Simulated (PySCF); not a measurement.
Gas-phase reaction: TiCl₃NH₂ + Cl = TiCl₄ + H₂ + N

Energies from PySCF, thermal terms from the rigid-rotor harmonic-oscillator model, ideal gas at 1 bar. † marks an energy on the PBE0/def2-TZVP geometry and frequencies. MP2 freezes the core. Open shells (unrestricted): Cl (multiplicity 2), N (multiplicity 4); the rest are closed-shell singlets. Spin-orbit splitting is ignored; it lowers the true energy and changes the entropy of Cl. B3LYP is the form with VWN-RPA correlation. TiCl₃NH₂: computed as isolated molecules; such fragments, hydroxides, amides, oligomers or adducts are transient or little studied in the gas. MP2 isn't extrapolated to the basis-set limit.

| level | ΔH°(298 K), kJ |
|---|---|
| B3LYP/def2-TZVP† | … |
| BLYP/def2-TZVP† | 259 |
| M06-2X/def2-TZVP† | … |
| MP2/def2-SVP† | 216 |
| PBE0/def2-QZVP† | … |
| PBE0/def2-SVP† | 265 |
| LDA/def2-TZVP† | … |
| ωB97M-V/def2-TZVP† | 252 |

**Question.** Complete the blanks.

**Answer.** 
- B3LYP/def2-TZVP†, ΔH°(298 K), kJ: 254
- M06-2X/def2-TZVP†, ΔH°(298 K), kJ: 248
- PBE0/def2-QZVP†, ΔH°(298 K), kJ: 258
- LDA/def2-TZVP†, ΔH°(298 K), kJ: 328
